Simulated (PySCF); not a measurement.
Gas-phase reaction: 2 SiHCl + SiCl₃ → 2 SiCl₂ + SiH₂Cl

Energies from PySCF, thermal terms from the rigid-rotor harmonic-oscillator model, ideal gas at 1 bar. † marks an energy on the PBE0/def2-TZVP geometry and frequencies. Open shells (unrestricted): SiCl₃ (multiplicity 2), SiH₂Cl (multiplicity 2); the rest are closed-shell singlets. SiHCl, SiH₂Cl: computed as isolated molecules; such fragments, hydroxides, amides, oligomers or adducts are transient or little studied in the gas.

BLYP/def2-TZVP† gives ΔH°(298 K) = -109 kJ.

Question: What do M06-2X/def2-TZVP†, PBE0/def2-SVP†, HF/def2-TZVP† give?

Answer: M06-2X/def2-TZVP†: -101 kJ; PBE0/def2-SVP†: -105 kJ; HF/def2-TZVP†: -89 kJ. For scale, ΔH°(298 K) is -109 kJ at this level, -103 kJ at ωB97M-V/def2-TZVP†, and runs from -110 to -86 kJ over the 20 levels computed.
